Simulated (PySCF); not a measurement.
Calculation: PySCF with PBE-D3(BJ)/def2-TZVP // M06-2X/def2-TZVP. All species are isolated molecules in the gas phase. One relaxed conformer stands for a flexible species; it need not be the lowest. Excitations are Tamm–Dancoff values on a coarser integration grid. The basis has no diffuse functions, so Rydberg states are missing or too high.

Reference species (SMILES): `C#CCO` (neutral, multiplicity 1).

The HOMO comes out as -6.49 eV and the T1 excitation (TDA) comes out as 5.33 eV. The HOMO–LUMO gap comes out as 5.85 eV.

Changed species: `O1[C@@H]2C[C@@H]21`.

Problem. Predict the effect on the HOMO, T1 excitation (TDA) and HOMO–LUMO gap.

Solution. the HOMO rises by 1.32 eV, to -5.17 eV; the T1 excitation (TDA) decreases by 0.05 eV, to 5.28 eV; the HOMO–LUMO gap falls by 0.05 eV, to 5.80 eV.
